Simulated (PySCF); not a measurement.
Gas-phase reaction: GeH4 + 2 C2H4 = Ge(CH3)4

Method: PySCF energies plus ideal-gas RRHO corrections (1 bar). † marks an energy on the PBE0/def2-TZVP geometry and frequencies. MP2 freezes the core. All species are closed-shell singlets. Ge: all electrons, no relativistic terms. MP2 isn't extrapolated to the basis-set limit.

ωB97M-V/def2-TZVP† gives ΔH°(298 K) = -305 kJ.

Question: What do BLYP/def2-TZVP†, MP2/def2-TZVPP†, PBE/def2-TZVP† give?

Answer: BLYP/def2-TZVP†: -224 kJ; MP2/def2-TZVPP†: -342 kJ; PBE/def2-TZVP†: -291 kJ. For scale, ΔH°(298 K) is -305 kJ at this level, -316 kJ at ωB97X-V/def2-TZVP†, and runs from -358 to -206 kJ over the 18 levels computed.
